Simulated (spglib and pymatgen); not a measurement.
Ti₃In₃Rh₂: hexagonal, a = 7.2815 Å, b = 7.2815 Å, c = 3.0742 Å, α = 90.00°, β = 90.00°, γ = 120.00°.

Task: Compute d for (1 -1 0) and (-1 1 3) and their interplanar angle.

Result: d(1 -1 0) = 6.306 Å, d(-1 1 3) = 1.011 Å, angle between normals 99.2°; both lie in the zone [-1 -1 0].

Task: Give the spacings of the planes (-1 3 0) and (3 -1 -2) and the angle between them.

Result: d(-1 3 0) = 2.383 Å, d(3 -1 -2) = 1.292 Å, angle between normals 94.4°; both lie in the zone [-3 -1 -4].

Task: Give the spacings of the planes (130) and (223) and the angle between them.

Result: d(130) = 1.749 Å, d(223) = 0.893 Å, angle between normals 61.9°; both lie in the zone [9 -3 -4].

The structure is the DFT-relaxed one (GGA, GGA+U or r2SCAN) of Materials Project entry mp-11073. (spglib and pymatgen; tolerance 0.01 Å.)
